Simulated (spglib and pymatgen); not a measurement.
Tb(ZnP)3: one structure

An unreduced description of a crystal follows.

```xyz
14
Lattice="5.9629 -3.4427 0.0000 -1.9876 3.4427 19.7909 -3.9753 0.0000 0.0000" Properties=species:S:1:pos:R:3 pbc="T T T"
P      0.7655     1.3319    18.6084
P     -1.2221     0.1844     2.0856
P     -3.2097     1.3319    11.9810
P      2.7532    -2.1107     5.4449
P      2.7532     0.1844    15.3403
P     -1.2221     0.1844     8.7129
Tb     0.7656    -0.9632     3.7652
Tb     0.7656    -0.9632    13.6606
Zn     2.7532     0.1844    18.6084
Zn     2.7532    -2.1107     1.2158
Zn    -3.2097     1.3319     8.7129
Zn    -1.2221     0.1844     6.3147
Zn     0.7655     1.3319    16.2101
Zn    -1.2221     0.1844    11.1112
```

Q: Find the space group, the conventional cell and the occupied Wyckoff positions.

A: Hexagonal, point group 6/mmm, Pearson symbol hP14; the primitive cell holds 14 atoms. Sites, in one of the equivalent choices of origin:

Space group P6₃/mmc (No. 194); a = b = 3.975 Å, c = 19.791 Å, α = β = 90.00°, γ = 120.00°

```csv
atom,site,symmetry,x,y,z
Tb,2a,-3m.,0.0000,0.0000,0.0000
Zn,2d,-6m2,0.6667,0.3333,0.2500
Zn,4f,3m.,0.3333,0.6667,0.1288
P,4f,3m.,0.6667,0.3333,0.0849
P,2c,-6m2,0.3333,0.6667,0.2500
```

The structure is the DFT-relaxed one (GGA, GGA+U or r2SCAN) of Materials Project entry mp-1208551. By spglib and pymatgen, symprec 0.01 Å.
